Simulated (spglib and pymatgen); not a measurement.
Film: Ca2H6Os, Fm-3m (No. 225), a = b = c = 7.2296 Å, α = β = γ = 90.00°.

Substrate: AlN, P6₃mc (No. 186), a = b = 3.1286 Å, c = 5.0170 Å, α = β = 90.00°, γ = 120.00°; face (001).

Question: How well do low-index faces of Ca2H6Os match AlN (001)? Give a small common cell within about 3 % in length and 1 % in angle.

Answer: Several could match; the one computed here: lattice matching after Zur and McGill, cells up to 250 Å², about 3 % in length and 1 % in angle, strain as put on the film; geometry alone, chemistry at the interface ignored.

```tsv
film face	film meshes	substrate meshes	area (Å²)	side 1 (Å)	side 2 (Å)	angle (°)	strain 1 (%)	strain 2 (%)
(001)	none	–	–	–	–	–	–	–
(110)	none	–	–	–	–	–	–	–
(111)	7	19	161.1	13.64	13.64	60.0	+0.8	+0.8
(211)	none	–	–	–	–	–	–	–
```

AlN: The structure is the DFT-relaxed one (GGA, GGA+U or r2SCAN) of Materials Project entry mp-661.

Structure: Materials Project mp-1207196, relaxed with DFT. Analysis: spglib and pymatgen, 0.01 Å.
